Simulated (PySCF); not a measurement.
Gas-phase reaction: 3 SiO2 + 3 SiH4 → 2 (H2SiO)3

Method: PySCF energies plus ideal-gas RRHO corrections (1 bar). † marks an energy on the PBE0/def2-TZVP geometry and frequencies; other levels use their own. CCSD(T) freezes the core. 6-31G* has spherical d functions here. All species are closed-shell singlets. B3LYP is the form with VWN-RPA correlation. (H2SiO)3: computed as isolated molecules; such fragments, hydroxides, amides, oligomers or adducts are transient or little studied in the gas. CCSD(T) isn't extrapolated to the basis-set limit. Warning, large T1 diagnostic: SiO2 (CCSD(T)/def2-SVP†).

PBE0/def2-SVP† gives ΔH°(298 K) = -1635 kJ.

Q: What do HF/6-31G*, B3LYP/6-31G*, CCSD(T)/def2-SVP† give?

A: HF/6-31G*: -1824 kJ; B3LYP/6-31G*: -1541 kJ; CCSD(T)/def2-SVP†: -1556 kJ. For scale, ΔH°(298 K) is -1635 kJ at this level, -1678 kJ at ωB97M-V/def2-TZVP†, and runs from -1859 to -1007 kJ over the 18 levels computed.
